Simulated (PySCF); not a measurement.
Gas-phase reaction: InH3 + 3 HI = InI3 + 6 H

Method: PySCF energies plus ideal-gas RRHO corrections (1 bar). † marks an energy on the PBE0/def2-TZVP geometry and frequencies. MP2 and CCSD(T) freeze the core. Open shells (unrestricted): H (multiplicity 2); the rest are closed-shell singlets. I, In: scalar-relativistic def2 core potential, no spin-orbit coupling. InH3: computed as isolated molecules; such fragments, hydroxides, amides, oligomers or adducts are transient or little studied in the gas. MP2 isn't extrapolated to the basis-set limit; its ΔH°(298 K) is 768.0 kJ in def2-SVP and 818.7 kJ in def2-TZVPP. CCSD(T) isn't extrapolated to the basis-set limit; its ΔH°(298 K) is 869.6 kJ in def2-SVP and 928.9 kJ in def2-TZVPP. The harmonic model lacks anharmonicity and excited electronic states, which grow with temperature; levels with a mode under 35 cm⁻¹ are left out. Soft modes under 120 cm⁻¹ make the harmonic entropy rough for InI3.

ΔH° and ΔS° at 298 K: BLYP/def2-TZVP† 948 kJ, 239 J/K; CCSD(T)/def2-TZVPP† 929 kJ, 239 J/K; M06-2X/def2-TZVP† 852 kJ, 239 J/K; MP2/def2-TZVPP† 819 kJ, 239 J/K; PBE/def2-TZVP† 879 kJ, 239 J/K; PBE0/def2-QZVP† 877 kJ, 239 J/K.

With the heat capacities included, give log10 K (1 bar) at 1400, 1600, 1800, 2000, 2500 K from BLYP/def2-TZVP†, CCSD(T)/def2-TZVPP†, M06-2X/def2-TZVP†, MP2/def2-TZVPP†, PBE/def2-TZVP†, PBE0/def2-QZVP†.


| T (K) | BLYP/def2-TZVP† | CCSD(T)/def2-TZVPP† | M06-2X/def2-TZVP† | MP2/def2-TZVPP† | PBE/def2-TZVP† | PBE0/def2-QZVP† |
|---|---|---|---|---|---|---|
| 1400 | -20.6 | -19.8 | -17.0 | -15.7 | -18.0 | -17.9 |
| 1600 | -15.9 | -15.3 | -12.7 | -11.7 | -13.6 | -13.6 |
| 1800 | -12.2 | -11.7 | -9.4 | -8.5 | -10.2 | -10.2 |
| 2000 | -9.3 | -8.8 | -6.8 | -5.9 | -7.5 | -7.4 |
| 2500 | -4.0 | -3.6 | -2.0 | -1.3 | -2.5 | -2.5 |
